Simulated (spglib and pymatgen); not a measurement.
# V4GeS8: a form to analyse

Space group Imm2 (No. 44); a = 6.8121 Å, b = 6.9455 Å, c = 9.6344 Å, α = β = γ = 90.00°

| atom | site | symmetry | x | y | z |
|---|---|---|---|---|---|
| V | 4d | m.. | 0.0000 | 0.2089 | 0.6035 |
| V | 4c | .m. | 0.1944 | 0.0000 | 0.3950 |
| Ge | 2a | mm2 | 0.0000 | 0.0000 | 0.9943 |
| S | 4c | .m. | 0.2464 | 0.5000 | 0.1287 |
| S | 4c | .m. | 0.2716 | 0.0000 | 0.1344 |
| S | 4d | m.. | 0.0000 | 0.2611 | 0.3690 |
| S | 4d | m.. | 0.5000 | 0.2249 | 0.3631 |

Question: List the strongest reflections for neutron radiation (λ = 1.5401 Å).

Answer: Simulated powder pattern, neutron, λ = 1.5401 Å (kinematic, ideal powder, no thermal factors, coherent scattering alone; the 30 strongest lines at most, above 1 %, up to 2θ = 90°):

| 2θ (°) | d (Å) | I/Imax (%) | hkl |
|---|---|---|---|
| 15.71 | 5.634 | 42 | (011) |
| 15.92 | 5.562 | 41 | (101) |
| 18.22 | 4.863 | 13 | (110) |
| 26.01 | 3.422 | 30 | (112) |
| 30.31 | 2.946 | 20 | (121) |
| 30.64 | 2.915 | 30 | (211)+(013) |
| 31.73 | 2.817 | 92 | (022) |
| 32.15 | 2.781 | 96 | (202) |
| 36.92 | 2.432 | 19 | (220) |
| 40.44 | 2.228 | 17 | (123) |
| 40.69 | 2.215 | 15 | (213) |
| 41.55 | 2.171 | 21 | (222) |
| 41.80 | 2.158 | 30 | (114)+(310) |
| 48.41 | 1.878 | 14 | (231)+(033) |
| 52.65 | 1.736 | 25 | (040) |
| 53.49 | 1.711 | 100 | (224) |
| 53.77 | 1.703 | 25 | (400) |
| 56.72 | 1.621 | 17 | (330)+(134) |
| 63.04 | 1.473 | 54 | (242) |
| 63.79 | 1.457 | 79 | (422)+(026) |
| 64.04 | 1.452 | 23 | (206) |
| 78.59 | 1.216 | 28 | (440) |
| 79.50 | 1.204 | 14 | (008) |
| 81.06 | 1.185 | 18 | (154)+(350) |
| 82.41 | 1.169 | 16 | (514)+(118) |
| 84.91 | 1.141 | 13 | (532)+(336) |
| 86.34 | 1.126 | 15 | (062) |
| 87.45 | 1.114 | 28 | (246) |
| 88.12 | 1.107 | 35 | (426) |
| 88.35 | 1.105 | 17 | (602) |

Coordinates from mp-1103812 of the Materials Project (computed, not measured). By spglib and pymatgen, symprec 0.01 Å.
